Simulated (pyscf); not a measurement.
Structures and frequencies: ωB97X-D3(BJ)/def2-SVP in PySCF. Correlated levels are frozen-core, on RHF or UHF. ΔMP2 is the change of the MP2 total energy from the triple- to the quadruple-zeta basis.

SMILES: [NaH]
```xyz
2

Na     0.3447    -0.3031     0.5709
H     -0.8346     0.5773     1.7541
```

Task: How much does it cost (ΔH, 298 K, CCSD(T)/def2-TZVPP + ΔMP2(QZVPP)) to split `[NaH]` at its H–Na bond into Na• + H•?

Result: H–Na to Na• + H•: 44.7 kcal/mol. The CCSD(T) − MP2 part came from the unnamed code, without density fitting, on the same reference. The frozen core leaves the outer d or s,p core shells of the metals and heavy elements correlated in the MP2 and CC values, and def2-TZVPP describes them poorly, which can shift differences by a few kcal/mol.
